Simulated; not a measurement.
This concerns the formation energy of the neutral 2 Sn_i + V_Sn in SnO (P4/nmm). Reaction: Sn (white tin) + 54 SnO (P4/nmm) → cell A.

Cell A: a supercell of 108 sites of SnO (P4/nmm) with one empty Sn site amid 4 O; Sn off the lattice sites (4 O at 2.10 Å and 1 Sn at 2.63 Å); Sn off the lattice sites (6 Sn at 2.63–3.30 Å and 4 O at 2.95 Å); the closest two of these centres are 1.0 Å apart, the farthest 2.6 Å; partly filled levels (a metallic host or states in the gap) with PBE; spin state with PBE: run without spin, k-point mesh 2×2×2.
```xyz
109
Lattice="11.5099 0.0000 0.0000 0.0000 11.5099 0.0000 0.0000 0.0000 14.2829" Properties=species:S:1:pos:R:3 pbc="T T T"
Sn     0.0057     1.9269     1.1821
Sn     1.9180     0.0000     3.6744
O      1.8978     1.9246    -0.0401
O      0.0031     0.0001     0.0296
Sn    -0.0525     1.8678     6.0188
Sn     1.9020     0.0002     8.3557
O      1.8954     1.8770     4.8971
O     -0.0233     0.0000     4.7923
Sn    -0.0307     1.8905    10.6773
Sn     1.8974     0.0000    13.1100
O      1.9024     1.9050     9.5351
O     -0.0191     0.0001     9.5052
Sn     0.0513     5.7546     1.0663
Sn     1.8595     3.7800     3.8126
O      1.8428     5.7544    -0.4537
O      0.0027     3.8180    -0.0405
Sn    -0.0547     5.7542     6.0770
Sn     1.8993     3.8203     8.3811
O      1.8458     5.7535     5.0226
O     -0.0432     3.8135     4.8966
Sn    -0.0273     5.7548    10.6740
Sn     1.7667     3.6885    12.8800
O      1.9067     5.7546     9.5303
O     -0.0161     3.8224     9.5346
Sn     0.0059     9.5828     1.1822
Sn     1.8592     7.7289     3.8124
O      1.8975     9.5853    -0.0407
O      0.0032     7.6912    -0.0401
Sn    -0.0521     9.6418     6.0188
Sn     1.8992     7.6893     8.3812
O      1.8951     9.6330     4.8959
O     -0.0424     7.6953     4.8976
Sn    -0.0304     9.6196    10.6773
Sn     1.7666     7.8207    12.8800
O      1.9023     9.6052     9.5346
O     -0.0158     7.6873     9.5350
Sn     3.8340     1.9737     1.0649
Sn     5.7510    -0.0005     3.6751
O      5.7699     1.9246    -0.0417
O      3.8341    -0.0002     0.0140
Sn     3.8345     1.8668     6.0766
Sn     5.7658    -0.0002     8.3560
O      5.7736     1.8802     4.8944
O      3.8362    -0.0001     4.8134
Sn     3.8339     1.8942    10.6741
Sn     5.7696    -0.0004    13.1098
O      5.7650     1.9072     9.5336
O      3.8350     0.0001     9.5020
Sn     3.8347     5.7547     0.2080
Sn     5.8062     3.7833     3.8120
O      5.8254     5.7551    -0.4572
O      3.8341     3.7636    -0.4558
Sn     3.8321     5.7545     6.1391
Sn     5.7662     3.8229     8.3823
O      5.8181     5.7556     5.0260
O      3.8332     3.7687     5.0239
Sn     3.8304     5.7548    10.6579
Sn     5.9001     3.6877    12.8784
O      5.7575     5.7552     9.5347
O      3.8324     3.8299     9.5322
Sn     3.8335     9.5358     1.0649
Sn     5.8053     7.7262     3.8122
O      5.7694     9.5845    -0.0412
O      3.8334     7.7458    -0.4557
Sn     3.8334     9.6426     6.0765
Sn     5.7657     7.6871     8.3824
O      5.7726     9.6286     4.8951
O      3.8312     7.7404     5.0243
Sn     3.8335     9.6158    10.6741
Sn     5.8998     7.8218    12.8784
O      5.7646     9.6025     9.5340
O      3.8319     7.6799     9.5325
Sn     7.6604     1.9276     1.1823
Sn     9.5878    -0.0003     3.6117
O      9.5872     1.9246     0.0310
O      7.6626    -0.0006     0.0320
Sn     7.7190     1.8702     6.0186
Sn     9.5874    -0.0001     8.3336
O      9.5867     1.8986     4.7939
O      7.6883    -0.0009     4.7962
Sn     7.6969     1.8915    10.6775
Sn     9.5877    -0.0002    13.1467
O      9.5871     1.9030     9.5069
O      7.6839    -0.0003     9.5084
Sn     7.6135     5.7550     1.0636
Sn     9.5891     3.8381     3.6745
O      9.5882     5.7548     0.0137
O      7.6634     3.8193    -0.0409
Sn     7.7219     5.7552     6.0762
Sn     9.5882     3.8229     8.3561
O      9.5907     5.7549     4.8130
O      7.7099     3.8181     4.8950
Sn     7.6945     5.7552    10.6743
Sn     9.5884     3.8185    13.1100
O      9.5889     5.7551     9.5018
O      7.6822     3.8248     9.5344
Sn     7.6605     9.5816     1.1822
Sn     9.5897     7.6714     3.6745
O      9.5879     9.5848     0.0311
O      7.6637     7.6907    -0.0416
Sn     7.7190     9.6388     6.0185
Sn     9.5886     7.6871     8.3561
O      9.5877     9.6106     4.7942
O      7.7101     7.6920     4.8937
Sn     7.6969     9.6183    10.6775
Sn     9.5889     7.6910    13.1099
O      9.5876     9.6067     9.5072
O      7.6822     7.6854     9.5338
Sn     3.8306     5.7545     2.8409
```

Reference: Sn (white tin, I4₁/amd), 2 atoms in the cell, k-point mesh 22×22×22 on the run's own vectors. Conventional cell: a = b = 5.863 Å, c = 3.168 Å, α = β = γ = 90.00°.

Reference: SnO (P4/nmm), 108 atoms in the cell, the relaxed perfect crystal repeated, atoms not moved again, k-point mesh 2×2×2 on the run's own vectors.

Computed with an electronic-structure code (plane waves, PAW), the program's default PAW set, cutoff 420 eV, 500 eV for r2SCAN. The structures are at rest with PBE+D3(BJ), within the held lattices; other levels are single points on them. Neutral cells; Fermi-Dirac smearing of at most 0.10 eV in the solids, energies taken to zero width. The lattices are those relaxed with PBE+D3(BJ), so at other levels the solids can be strained, which adds to the spread. Larger cells are relaxed from a start prepared with the learned potential CHGNet, on a coarser mesh till forces fall under 0.03 eV/Å, which some starts already meet. A dispersion term (D3(BJ), or D4 for r2SCAN) was computed beside these levels and is taken off wherever the name lacks it. The PAW files were made for PBE and serve at the other functionals too. Space groups of crystals are read within 0.01 Å. Static lattices, no vibrational contributions. The structures are the rest points that the relaxations reached, not proven lowest. Spin-orbit coupling is left out. Values are for these cell sizes. Mesh and cell size may move defect energies by 0.1 eV or more. The value holds for the reservoirs listed; other chemical potentials shift it. Cell A has symmetry P4mm within 0.02 Å and got no random move, so less symmetric positions, which may lie lower, weren't tried.

Question: Estimate the value that PBE returns for this input.

Answer: 4.33 eV, for Sn (white tin) + 54 SnO (P4/nmm) → cell A.

Question: List the value at the remaining levels and say how far they part.

Answer: 
```tsv
Functional	value (eV)	less PBE
PBE+D3(BJ)	3.94	-0.39
r2SCAN	4.48	0.15
```

The levels shown span 0.54 eV, from PBE+D3(BJ) (3.94) to r2SCAN (4.48).

The program is a quantum-chemistry and plane-wave code.
